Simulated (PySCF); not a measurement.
Gas-phase reaction: 2 SiH2Cl ⇌ SiH3 + SiHCl2

Method: PySCF energies plus ideal-gas RRHO corrections (1 bar). † marks an energy on the PBE0/def2-TZVP geometry and frequencies; other levels use their own. 6-31G* has spherical d functions here. Open shells (unrestricted): SiH2Cl (multiplicity 2), SiH3 (multiplicity 2), SiHCl2 (multiplicity 2). B3LYP is the form with VWN-RPA correlation. SiH2Cl, SiHCl2: computed as isolated molecules; such fragments, hydroxides, amides, oligomers or adducts are transient or little studied in the gas.

M06-2X/def2-TZVP† gives ΔH°(298 K) = -6 kJ.

### Question
What do B3LYP/6-31G*, PBE/def2-TZVP†, r2SCAN/def2-TZVP† give?

### Answer
B3LYP/6-31G*: -6 kJ; PBE/def2-TZVP†: -8 kJ; r2SCAN/def2-TZVP†: -9 kJ. For scale, ΔH°(298 K) is -6 kJ at this level, -8 kJ at ωB97M-V/def2-TZVP†, and runs from -11 to 15 kJ over the 20 levels computed.
